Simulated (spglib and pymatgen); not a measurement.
An unreduced description of a crystal follows.

```cif
data_B2La4N5
_chemical_formula_sum 'B2 La4 N5'
_space_group_name_H-M_alt 'P 1'
_space_group_IT_number 1
_cell_length_a 6.57984
_cell_length_b 9.17156
_cell_length_c 9.80806
_cell_angle_alpha 83.402
_cell_angle_beta 131.700
_cell_angle_gamma 52.316
loop_
_space_group_symop_operation_xyz
  'x, y, z'
loop_
_atom_site_label
_atom_site_type_symbol
_atom_site_fract_x
_atom_site_fract_y
_atom_site_fract_z
_atom_site_occupancy
B1 B 0.28344 0.38427 0.53714 1
B2 B 0.28344 0.34127 0.36058 1
La1 La 0.28344 0.09535 0.87231 1
La2 La 0.28344 0.63019 0.02541 1
La3 La 0.28344 0.93627 0.26104 1
La4 La 0.28344 0.78927 0.63668 1
N1 N 0.28344 0.46316 0.24827 1
N2 N 0.28344 0.26238 0.64945 1
N3 N 0.28344 0.53988 0.56572 1
N4 N 0.28344 0.18566 0.33200 1
N5 N 0.28344 0.36277 0.94886 1
```

**Question.** What is the symmetry of this crystal? Give space group, standard cell and sites.

**Answer.** Monoclinic, point group 2/m, Pearson symbol mS22; the primitive cell holds 11 atoms. Sites, in one of the equivalent choices of origin:

Space group C2/m (No. 12); a = 12.635 Å, b = 3.679 Å, c = 9.172 Å, α = 90.00°, β = 129.55°, γ = 90.00°

| atom | site | symmetry | x | y | z |
|---|---|---|---|---|---|
| La | 4i | m | 0.1878 | 0.0000 | 0.6143 |
| La | 4i | m | 0.4234 | 0.0000 | 0.1560 |
| B | 4i | m | 0.0883 | 0.0000 | 0.1098 |
| N | 4i | m | 0.1169 | 0.0000 | 0.2940 |
| N | 4i | m | 0.2006 | 0.0000 | 0.1002 |
| N | 2d | 2/m | 0.0000 | 0.5000 | 0.5000 |

Coordinates from mp-1205775 of the Materials Project (computed, not measured). Worked out with spglib and pymatgen to 0.01 Å.
